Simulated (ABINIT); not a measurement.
Input and output of a self-consistent single point for Bi2SeO2 (I4/mmm, 5 atoms in the cell) (ABINIT).

Method of the run: PBEsol, PAW (JTH v2.0 PBE PAW, files made for PBE) (plane waves; ABINIT).

```yaml
crystal:
  lattice:
    - [-1.98575, 1.98575, 6.25070]
    - [1.98575, -1.98575, 6.25070]
    - [1.98575, 1.98575, -6.25070]
  atoms:
    - { symbol: Bi, position: [0.35273, 0.35273, 0.00000] }
    - { symbol: Bi, position: [0.64727, 0.64727, 0.00000] }
    - { symbol: Se, position: [0.00000, 0.00000, 0.00000] }
    - { symbol: O, position: [0.25000, 0.75000, 0.50000] }
    - { symbol: O, position: [0.75000, 0.25000, 0.50000] }
```

Reference input (self-consistent single point, DFT, PBEsol, plane waves, PAW (JTH v2.0 PBE PAW, files made for PBE)): pseudos = [Bi.GGA_PBE-JTH.xml, Se.GGA_PBE-JTH.xml, O.GGA_PBE-JTH.xml]; ecut = 24 Ha; pawecutdg = 48 Ha; pawxcdev = 0; ixc = -116133; occopt = 3; tsmear = 0.00036749 Ha; ngkpt = 5 5 5; nshiftk = 1; shiftk = 0 0 0; potentials = JTH v2.0 PBE PAW; nband = 31. This run's input differs from it in these lines:

```diff
@@ -22,2 +22,3 @@
 pawxcdev 0
+usexcnhat 1
 ixc -116133
@@ -32,2 +33,3 @@
 tolvrs 1.0e-11
+iscf 7
 prtwf 0
```

Output, abridged:

```
--- !BeginCycle
solver: {iscf: 7, nstep: 50, nline: 4, wfoptalg: 10, }
tolerances: {tolvrs: 1.00E-11, }
...

     iter   Etot(hartree)      deltaE(h)  residm     vres2
 ETOT  1  -181.78844429719    -1.818E+02 1.916E+00 9.983E+03
 ETOT  2  -184.87103184155    -3.083E+00 4.868E-01 4.326E+04
 ETOT  3  -185.62792186310    -7.569E-01 1.192E-01 1.916E+04
 ETOT  4  -185.92782682419    -2.999E-01 3.444E-02 8.505E+03
 ETOT  5  -186.16447737212    -2.367E-01 2.426E-02 8.330E+01
   [... 14 lines left out ...]
 ETOT 20  -186.18375326612     4.482E-11 5.767E-06 7.496E-10
 ETOT 21  -186.18375326616    -4.275E-11 1.236E-05 2.986E-11
 ETOT 22  -186.18375326612     3.712E-11 3.111E-06 1.765E-11
 ETOT 23  -186.18375326612     1.705E-13 6.707E-06 2.181E-13
 At SCF step   23       vres2   =  2.18E-13 < tolvrs=  1.00E-11 =>converged.

 Cartesian components of stress tensor (hartree/bohr^3)
  sigma(1 1)=  2.56436496E-04  sigma(3 2)=  0.00000000E+00
  sigma(2 2)=  2.56436496E-04  sigma(3 1)=  0.00000000E+00
  sigma(3 3)=  2.19067066E-04  sigma(2 1)=  0.00000000E+00

 ----iterations are completed or convergence reached----

 reduced coordinates (array xred) for    5 atoms
       0.352730000000      0.352730000000      0.000000000000
       0.647270000000      0.647270000000      0.000000000000
       0.000000000000      0.000000000000      0.000000000000
       0.250000000000      0.750000000000      0.500000000000
       0.750000000000      0.250000000000      0.500000000000
 cartesian forces (eV/Angstrom) at end:
    1     -0.00000000000000     0.00000000000000    -0.51169521107420
   [... lines left out ...]
 Fermi (or HOMO) energy (eV) =   4.78688   Average Vxc (eV)= -10.61086
   [... lines left out ...]
'-kT*entropy'       : -1.10583622243207E-09
total_energy        : -1.86183753266124E+02
total_energy_eV     : -5.06631757862004E+03
...

-Cartesian components of stress tensor (GPa)         [Pressure= -7.1781E+00 GPa]
- sigma(1 1)=  7.54462092E+00  sigma(3 2)=  0.00000000E+00
- sigma(2 2)=  7.54462092E+00  sigma(3 1)=  0.00000000E+00
- sigma(3 3)=  6.44517453E+00  sigma(2 1)=  0.00000000E+00

 Calculation completed.
```

The run converged in 23 iterations. Against the reference run the pressure moves little (-7.17 to -7.18 GPa), the largest force moves little (0.504 to 0.512 eV/Å) and the gap on the mesh hardly changes (0.257 to 0.259 eV).

The starting cell comes from a database of computed structures (which also holds hypothetical and non-ambient phases and stackings), without a prior relaxation at this level. Its lattice was rescaled by a random factor within 2.5 % of one. Spin-orbit coupling is off. The potentials were made for another functional than the one used. With a pressure of about -7 GPa the cell is away from its equilibrium volume at this level.

Cost on one core of a shared machine: roughly 5 min.
